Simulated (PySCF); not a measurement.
Gas-phase reaction: 3 CH3CCl3 → 3 HCl + 2 C2H3Cl + C2Cl4

Method: PySCF energies (xtb for GFN2) plus ideal-gas RRHO corrections (1 bar). † marks an energy on the PBE0/def2-TZVP geometry and frequencies; other levels use their own. CCSD(T) freezes the core. 6-31G* has spherical d functions here. All species are closed-shell singlets. B3LYP is the form with VWN-RPA correlation. CCSD(T) isn't extrapolated to the basis-set limit; its ΔH°(298 K) is 181.7 kJ in def2-SVP and 167.5 kJ in def2-TZVPP. The harmonic model lacks anharmonicity and excited electronic states, which grow with temperature; levels with a mode under 35 cm⁻¹ are left out. Internal rotation in CH3CCl3 is treated as a harmonic vibration of one conformer, which makes the entropy rough. Soft modes under 120 cm⁻¹ make the harmonic entropy rough for C2Cl4.

ΔH° and ΔS° at 298 K: B3LYP/def2-TZVP† 115 kJ, 470 J/K; BLYP/def2-TZVP† 79 kJ, 470 J/K; CCSD(T)/def2-TZVPP† 167 kJ, 470 J/K; GFN2-xTB 291 kJ, 460 J/K; HF/6-31G* 162 kJ, 476 J/K; HF/def2-TZVP† 103 kJ, 470 J/K.

Problem. With the heat capacities included, give log10 K (1 bar) at 500, 800, 1200, 1800, 2000 K from B3LYP/def2-TZVP†, BLYP/def2-TZVP†, CCSD(T)/def2-TZVPP†, GFN2-xTB, HF/6-31G*, HF/def2-TZVP†.

Solution. 
```
T (K)  B3LYP/def2-TZVP†  BLYP/def2-TZVP†  CCSD(T)/def2-TZVPP†  GFN2-xTB  HF/6-31G*  HF/def2-TZVP†
-----  ----------------  ---------------  -------------------  --------  ---------  -------------
500                12.5             16.4                  7.1      -6.4        8.1           13.8
800                17.0             19.4                 13.6       5.0       14.4           17.8
1200               19.3             20.9                 17.0      11.1       17.8           19.8
1800               20.6             21.7                 19.1      15.0       19.8           21.0
2000               20.9             21.8                 19.5      15.8       20.2           21.2
```
